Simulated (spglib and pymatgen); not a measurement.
Space group Cmcm (No. 63); a = 4.0594 Å, b = 13.5476 Å, c = 10.4462 Å, α = β = γ = 90.00°

| atom | site | symmetry | x | y | z |
|---|---|---|---|---|---|
| Sr | 4c | m2m | 0.0000 | 0.2487 | 0.7500 |
| Lu | 4a | 2/m.. | 0.0000 | 0.0000 | 0.0000 |
| Cu | 4c | m2m | 0.0000 | 0.4708 | 0.2500 |
| Se | 8f | m.. | 0.0000 | 0.3622 | 0.0615 |
| Se | 4c | m2m | 0.0000 | 0.0774 | 0.2500 |

All Lu atoms are moved by 0.15 Å along [111], the rest is kept.

Question: Give the symmetry of the changed crystal and its independent sites.

Answer: Triclinic, point group 1 (order 1, from 8), Pearson symbol aP12. Geometry alone; nothing is said of energy. Sites in one of the equivalent settings:

Space group P1 (No. 1); a = 4.059 Å, b = 7.071 Å, c = 10.446 Å, α = β = 90.00°, γ = 106.68°

| atom | site | symmetry | x | y | z |
|---|---|---|---|---|---|
| Sr | 1a | 1 | 0.7513 | 0.5026 | 0.2500 |
| Sr | 1a | 1 | 0.2487 | 0.4974 | 0.7500 |
| Lu | 1a | 1 | 0.0000 | 0.9829 | 0.4915 |
| Lu | 1a | 1 | 0.0000 | 0.9829 | 0.9915 |
| Cu | 1a | 1 | 0.5292 | 0.0585 | 0.7500 |
| Cu | 1a | 1 | 0.4708 | 0.9415 | 0.2500 |
| Se | 1a | 1 | 0.3622 | 0.7244 | 0.0615 |
| Se | 1a | 1 | 0.6378 | 0.2756 | 0.9385 |
| Se | 1a | 1 | 0.6378 | 0.2756 | 0.5615 |
| Se | 1a | 1 | 0.3622 | 0.7244 | 0.4385 |
| Se | 1a | 1 | 0.9226 | 0.8452 | 0.7500 |
| Se | 1a | 1 | 0.0774 | 0.1548 | 0.2500 |

The structure is the DFT-relaxed one (GGA, GGA+U or r2SCAN) of Materials Project entry mp-568191. Analysis: spglib and pymatgen, 0.01 Å.
